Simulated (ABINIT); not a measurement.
# Input and output of a self-consistent single point for CdPdF6 (P1, 8 atoms in the cell) (ABINIT)

Method of the run: LDA (PW92), PAW (JTH v2.0 LDA PAW) (plane waves; ABINIT).

This input was run:

```
# CdPdF6, JTH v2.0 LDA PAW
pp_dirpath "./"
pseudos "Cd.LDA_PW-JTH.xml, Pd.LDA_PW-JTH.xml, F.LDA_PW-JTH.xml"
acell 5.6481770379 5.6481770379 5.6481772287 Angstrom
rprim
         0.4476488579    0.2584501141    0.8560455821
        -0.4476488579    0.2584501141    0.8560455821
         0.0000000000   -0.5169003878    0.8560455531
natom 8
ntypat 3
znucl 48 46 9
typat 1 2 3 3 3 3 3 3
xcart
         0.0704462808   -0.0221627619    7.2281363933
         0.0230918772   -2.8790757322    4.8432054577
         0.8864368128   -1.6207097237    5.9493934546
        -0.8875897632    1.6339838961    8.5146783435
         0.9156221340    1.5423818979    5.9693478999
        -0.9855779052   -1.5704864385    8.5880412702
        -1.8389558880    0.0458597972    5.9538852597
         1.8165239232   -0.0493408948    8.5569225859
      Angstrom
ecut 48 Ry
pawecutdg 96 Ry
pawovlp -1
pawxcdev 0
occopt 1
nband 39
kptopt 1
ngkpt 3 3 3
nshiftk 1
shiftk 0 0 0
nstep 60
tolvrs 1.0e-12
diemac 12
prtwf 0
prtden 0
enunit 1
```

Log, with long lists cut:

```
 Symmetries : space group P1 (#  1); Bravais aP (primitive triclinic)

 -outvars: echo values of preprocessed input variables --------
            acell      1.0673507752E+01  1.0673507752E+01  1.0673508112E+01 Bohr
           diemac      1.20000000E+01
             ecut      2.40000000E+01 Hartree
           enunit           1
              ixc       -1012
         kptrlatt        3    0    0      0    3    0      0    0    3
          kptrlen      2.86679000E+01
            natom           8
            nband          39
            ngfft          48      48      48
          ngfftdg          72      72      72
             nkpt          14
            nstep          60
             nsym           1
           ntypat           3
        pawecutdg      4.80000000E+01 Hartree
          pawovlp     -1.0000000000E+00
         pawxcdev           0
            rprim      4.4764885790E-01  2.5845011410E-01  8.5604558210E-01
                      -4.4764885790E-01  2.5845011410E-01  8.5604558210E-01
                       0.0000000000E+00 -5.1690038780E-01  8.5604555310E-01
          spgroup           1
           tolvrs      1.00000000E-12
            typat      1  2  3  3  3  3  3  3
           useylm           1
             xred      5.0971099999E-01  4.8184900000E-01  5.0337099999E-01
                       9.7460000007E-03  6.1300000152E-04  9.9131800006E-01
                       4.0040799998E-01  4.9816000015E-02  7.8023600002E-01
                       5.9803800001E-01  9.4908599998E-01  2.1389099996E-01
                       7.6869499997E-01  4.0656000001E-01  5.9331999961E-02
                       2.1785400001E-01  6.0765699998E-01  9.5067700002E-01
                       5.2039000034E-02  7.7935899997E-01  3.9999099998E-01
                       9.4350799996E-01  2.2506000003E-01  6.0118399998E-01
            znucl       48.00000   46.00000    9.00000

== DATASET  1 ==================================================================

 Real(R)+Recip(G) space primitive vectors, cartesian coordinates (Bohr,Bohr^-1):
 R(1)=  4.7779836  2.7585693  9.1370092  G(1)=  0.1046467  0.0604178  0.0364817
 R(2)= -4.7779836  2.7585693  9.1370092  G(2)= -0.1046467  0.0604178  0.0364817
 R(3)=  0.0000000 -5.5171405  9.1370092  G(3)=  0.0000000 -0.1208356  0.0364817
 Unit cell volume ucvol=  7.2257671E+02 bohr^3
 Angles (23,13,12)=  5.31858702E+01  5.31858702E+01  5.31858738E+01 degrees

 Coarse grid specifications (used for wave-functions):

 getcut: wavevector=  0.0000  0.0000  0.0000  ngfft=  48  48  48
         ecut(hartree)=     24.000   => boxcut(ratio)=   2.03980

 Fine grid specifications (used for densities):

 getcut: wavevector=  0.0000  0.0000  0.0000  ngfft=  72  72  72
         ecut(hartree)=     48.000   => boxcut(ratio)=   2.16326

   7.45109575E+03                                ecore*ucvol(ha*bohr**3)

_setup2: Arith. and geom. avg. npw (full set) are    4056.704    4056.679

--- !BeginCycle
solver: {iscf: 17, nstep: 60, nline: 4, wfoptalg: 10, }
tolerances: {tolvrs: 1.00E-12, }
...

     iter   Etot(hartree)      deltaE(h)  residm     nres2
 ETOT  1  -299.50147540995    -2.995E+02 5.513E+01 5.893E+02
 ETOT  2  -324.77650566343    -2.528E+01 3.633E-01 1.735E+03
 ETOT  3  -323.30666217973     1.470E+00 9.853E-02 3.392E+02
 ETOT  4  -323.11387676231     1.928E-01 2.583E-02 1.653E+02
 ETOT  5  -322.98672072096     1.272E-01 3.017E-03 4.492E+01
 ETOT  6  -322.94186486263     4.486E-02 7.761E-04 1.136E+01
   [... 39 lines left out ...]
 ETOT 46  -322.93733105625     4.547E-13 2.538E-12 2.670E-10
 ETOT 47  -322.93733105625    -1.592E-12 2.387E-12 3.452E-10
 ETOT 48  -322.93733105625    -9.095E-13 1.007E-12 2.892E-11
 ETOT 49  -322.93733105625    -1.535E-12 9.366E-13 6.839E-12
 ETOT 50  -322.93733105625     1.819E-12 3.949E-13 8.355E-13

 At SCF step   50       nres2   =  8.36E-13 < tolvrs=  1.00E-12 =>converged.

 Cartesian components of stress tensor (hartree/bohr^3)
  sigma(1 1)=  2.70820989E-04  sigma(3 2)= -4.70568344E-06
  sigma(2 2)=  2.69306435E-04  sigma(3 1)=  1.07811682E-05
  sigma(3 3)=  2.56137580E-04  sigma(2 1)= -2.93374146E-06

 ----iterations are completed or convergence reached----

 reduced coordinates (array xred) for    8 atoms
       0.509710999994      0.481848999996      0.503370999991
       0.009746000001      0.000613000002      0.991318000055
       0.400407999983      0.049816000015      0.780236000019
       0.598038000011      0.949085999978      0.213890999963
       0.768694999974      0.406560000008      0.059331999961
       0.217854000013      0.607656999977      0.950677000016
       0.052039000034      0.779358999967      0.399990999976
       0.943507999960      0.225060000026      0.601183999984
 cartesian forces (eV/Angstrom) at end:
    1     -0.52723238290573     0.13986074162165     0.23118820468286
    2     -1.84706877721278    -1.88153688240383    -0.00040951536003
    3     -0.09649576952480     0.13294840097990     0.11172150882807
    4      0.84301141222129     0.57483332756545     0.51918851262881
    5      1.07167565787378     0.04740718842515    -0.55450053692865
    6      0.25280281910368     0.44920334735267    -0.31495698739910
    7      0.09431918928278     0.78534857522421    -0.21783864823399
    8      0.20898785116178    -0.24806469876519     0.22560746178204
 frms,max,avg= 6.8633340E-01 1.8815369E+00   9.477E-04  5.064E-04 -1.353E-03 e/A
 length scales= 10.673507751684 10.673507751684 10.673508112244 bohr
              =  5.648177037900  5.648177037900  5.648177228700 angstroms
 Fermi (or HOMO) energy (eV) =   0.10280   Average Vxc (eV)= -10.13257
 Eigenvalues (   eV  ) for nkpt=  14  k points:
 kpt#   1, nband= 39, wtk=  0.03704, kpt=  0.0000  0.0000  0.0000 (reduced coord)
 -85.09239  -50.84224  -50.82053  -50.79350  -21.43191  -21.03357  -20.90893  -20.57987
 -20.47647  -20.33816   -6.62884   -6.61385   -5.66256   -5.59810   -5.57913   -5.04472
  -4.53500   -4.49098   -4.28191   -3.92139   -3.81832   -3.74801   -3.73653   -3.36453
  -2.68491   -2.33346   -1.81030   -1.76576   -1.48751   -1.39011   -1.38023   -1.24123
  -1.17421   -0.32621    0.04846    0.06378    2.36501    2.39106    4.21096
 prteigrs : prtvol=0 or 1, do not print more k-points.

--- !EnergyTerms
comment             : Components of total free energy in Hartree
kinetic             :  8.33426238192319E+01
hartree             :  9.23005301684718E+01
xc                  : -2.71137745693417E+01
Ewald energy        : -2.02242772186712E+02
psp_core            :  1.03118404754454E+01
local_psp           : -2.73862250917700E+02
spherical_terms     : -5.67352792751878E+00
total_energy        : -3.22937331138123E+02
total_energy_eV     : -8.78757168032339E+03
...

-Cartesian components of stress tensor (GPa)         [Pressure= -7.8090E+00 GPa]
- sigma(1 1)=  7.96782724E+00  sigma(3 2)= -1.38445963E-01
- sigma(2 2)=  7.92326753E+00  sigma(3 1)=  3.17192865E-01
- sigma(3 3)=  7.53582650E+00  sigma(2 1)= -8.63136391E-02

 Calculation completed.
```

The run converged in 50 iterations.

The starting cell comes from a database of computed structures (which also holds hypothetical and non-ambient phases and stackings), without a prior relaxation at this level. Its atoms were displaced at random from the sites of space group no. 148. With a pressure of about -8 GPa the cell is away from its equilibrium volume at this level. Forces in this geometry exceed 1 eV/Å.

Cost on one core of a shared machine: roughly 4 min.
